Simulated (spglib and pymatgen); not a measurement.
Simulated powder pattern, Co Kα, λ = 1.79026 Å (kinematic, ideal powder, no thermal factors, no anomalous dispersion; the 14 strongest lines at most, above 1 %, up to 2θ = 90°):

```
2θ (°)  I/Imax (%)
------  ----------
24.93          8.2
26.06          100
32.67           41
33.26           38
36.12          8.1
46.65           10
49.47           11
49.91           31
51.15           24
53.61           18
56.00          8.6
59.07          8.0
62.77           19
62.78           11
```

**Question.** Which structure gives this pattern?
A) Rb2ZrF6, P-3m1 (No. 164), a = b = 6.1105 Å, c = 4.7629 Å, α = β = 90.00°, γ = 120.00°
B) Cs2ZrF6, P-3m1 (No. 164), a = b = 6.3881 Å, c = 4.9606 Å, α = β = 90.00°, γ = 120.00°
C) BaZrF6, Cmme (No. 67), a = 7.6270 Å, b = 11.5503 Å, c = 5.4664 Å, α = β = γ = 90.00°
D) BaZrO3, I4/mcm (No. 140), a = b = 5.9539 Å, c = 8.4279 Å, α = β = γ = 90.00°

**Answer.** C, BaZrF6, Cmme (No. 67), a = 7.6270 Å, b = 11.5503 Å, c = 5.4664 Å, α = β = γ = 90.00°

Other candidates: BaZrO3, DFT-relaxed, Materials Project mp-1019544; Cs2ZrF6, DFT-relaxed, Materials Project mp-7903; Rb2ZrF6, DFT-relaxed, Materials Project mp-13946.

Coordinates from mp-8232 of the Materials Project (computed, not measured). By spglib and pymatgen, symprec 0.01 Å.
